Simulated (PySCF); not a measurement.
Gas-phase reaction: 3 CF3 + CH2F → CH2CF2 + 2 CF4

Computed with PySCF and rigid-rotor harmonic-oscillator thermochemistry at 1 bar. † marks an energy on the PBE0/def2-TZVP geometry and frequencies; other levels use their own. MP2 freezes the core. 6-31G* has spherical d functions here. Open shells (unrestricted): CF3 (multiplicity 2), CH2F (multiplicity 2); the rest are closed-shell singlets. CH2F: computed as isolated molecules; such fragments, hydroxides, amides, oligomers or adducts are transient or little studied in the gas. MP2 isn't extrapolated to the basis-set limit.

```csv
level,"ΔH°(298 K), kJ"
HF/6-31G*,(withheld)
HF/def2-TZVP†,(withheld)
MP2/def2-TZVPP†,(withheld)
PBE0/def2-SVP†,-769
PBE0/def2-TZVP,-732
r2SCAN/def2-TZVP†,-709
```

Q: Fill in the missing entries.

A: 
- HF/6-31G*, ΔH°(298 K), kJ: -600
- HF/def2-TZVP†, ΔH°(298 K), kJ: -566
- MP2/def2-TZVPP†, ΔH°(298 K), kJ: -797
